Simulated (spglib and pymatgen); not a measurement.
Space group I-42m (No. 121); a = 4.152 Å, b = 4.152 Å, c = 14.649 Å, α = 90.00°, β = 90.00°, γ = 90.00°

```tsv
atom	site	symmetry	x	y	z
Nd	4e	2.mm	0.0000	0.0000	0.3271
S	2a	-42m	0.0000	0.0000	0.0000
O	8i	..m	0.2017	0.2017	0.0591
O	4d	-4..	0.0000	0.5000	0.2500
```

List all atoms of the conventional cell.

18 atoms, in fractional coordinates:

```csv
atom,x,y,z
Nd,0.0000,0.0000,0.3271
Nd,0.0000,0.0000,0.6729
Nd,0.5000,0.5000,0.1729
Nd,0.5000,0.5000,0.8271
S,0.0000,0.0000,0.0000
S,0.5000,0.5000,0.5000
O,0.2017,0.2017,0.0591
O,0.2017,0.7983,0.9409
O,0.2983,0.2983,0.5591
O,0.2983,0.7017,0.4409
O,0.7017,0.2983,0.4409
O,0.7017,0.7017,0.5591
O,0.7983,0.2017,0.9409
O,0.7983,0.7983,0.0591
O,0.0000,0.5000,0.2500
O,0.0000,0.5000,0.7500
O,0.5000,0.0000,0.2500
O,0.5000,0.0000,0.7500
```

The structure is the DFT-relaxed one (GGA, GGA+U or r2SCAN) of Materials Project entry mp-1078455. By spglib and pymatgen, symprec 0.01 Å.
